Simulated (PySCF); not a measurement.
Gas-phase reaction: SiH4 + 4 HF ⇌ SiF4 + 4 H2

Energies from PySCF, thermal terms from the rigid-rotor harmonic-oscillator model, ideal gas at 1 bar. Table values come from the NASA 1993 polynomials. † marks an energy on the PBE0/def2-TZVP geometry and frequencies; other levels use their own. CCSD(T) freezes the core. 6-31G* has spherical d functions here. All species are closed-shell singlets. B3LYP is the form with VWN-RPA correlation. CCSD(T) isn't extrapolated to the basis-set limit.

Levels: a) CCSD(T)/def2-SVP†; b) ωB97X-V/def2-TZVP†; c) CCSD(T)/def2-TZVPP†; d) PBE0/def2-QZVP†; e) B3LYP/6-31G*.

Problem. Order the levels by the distance of their ΔH°(298 K) from the table for this reaction, closest first.

Solution. b (+1 kJ), c (+25 kJ), d (+54 kJ), a (+81 kJ), e (-122 kJ)

The table gives -559 kJ. The order holds for this reaction alone, and for the 1993 entries, some of which have been revised since.
